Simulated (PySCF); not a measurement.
Gas-phase reaction: 2 AlCl₃.NH₃ + AlH₃ → 4 H + 2 AlCl₂NH₂ + AlHCl₂

Computed with PySCF (xtb for GFN2) and rigid-rotor harmonic-oscillator thermochemistry at 1 bar. † marks an energy on the PBE0/def2-TZVP geometry and frequencies; other levels use their own. CCSD(T) freezes the core. Open shells (unrestricted): H (multiplicity 2); the rest are closed-shell singlets. GFN2 has no spin-polarisation term. B3LYP is the form with VWN-RPA correlation. Adducts (AlCl₃.NH₃) have no counterpoise correction, and HF, PBE, BLYP, B3LYP and PBE0 lack dispersion. AlH₃, AlCl₂NH₂, AlHCl₂: computed as isolated molecules; such fragments, hydroxides, amides, oligomers or adducts are transient or little studied in the gas. CCSD(T) isn't extrapolated to the basis-set limit.

```tsv
level	ΔH°(298 K), kJ
B3LYP/def2-TZVP†	954
CCSD(T)/def2-SVP†	(withheld)
GFN2-xTB	1061
HF/def2-TZVP†	(withheld)
M06-2X/def2-TZVP†	(withheld)
PBE0/def2-TZVP	(withheld)
r2SCAN/def2-TZVP†	956
LDA/def2-TZVP†	1048
ωB97X-V/def2-TZVP†	977
```

### Question
Complete the blanks.

### Answer

- CCSD(T)/def2-SVP†, ΔH°(298 K), kJ: 971
- HF/def2-TZVP†, ΔH°(298 K), kJ: 765
- M06-2X/def2-TZVP†, ΔH°(298 K), kJ: 955
- PBE0/def2-TZVP, ΔH°(298 K), kJ: 942
